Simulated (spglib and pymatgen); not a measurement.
# Ni₃Sn structure problem

```yaml
crystal:
  lattice:
    - [4.22470, 0.00000, 0.00000]
    - [0.00000, 5.27822, 0.00000]
    - [0.00000, 0.00000, 4.49737]
  atoms:
    - { symbol: Ni, position: [0.50000, 0.74815, 0.83105] }
    - { symbol: Ni, position: [0.50000, 0.25185, 0.83105] }
    - { symbol: Ni, position: [0.00000, 0.75185, 0.16895] }
    - { symbol: Ni, position: [0.00000, 0.24815, 0.16895] }
    - { symbol: Ni, position: [0.00000, 0.50000, 0.69570] }
    - { symbol: Ni, position: [0.50000, 0.00000, 0.30430] }
    - { symbol: Sn, position: [0.50000, 0.50000, 0.32969] }
    - { symbol: Sn, position: [0.00000, 0.00000, 0.67031] }
```

Task: Give the reciprocal lattice vectors (with 2π) and the volume of the Brillouin zone.

Result: rows in 1/Å:
```
1.4873  0.0000  0.0000
0.0000  1.1904  0.0000
0.0000  0.0000  1.3971
```

Zone volume 2.473 Å⁻³.

Task: Reduce the Γ-centred 10×8×10 Monkhorst–Pack mesh by symmetry and time reversal: how many points are left?

Result: 180 of 800.

Coordinates from mp-1080147 of the Materials Project (computed, not measured). (spglib and pymatgen; tolerance 0.01 Å.)
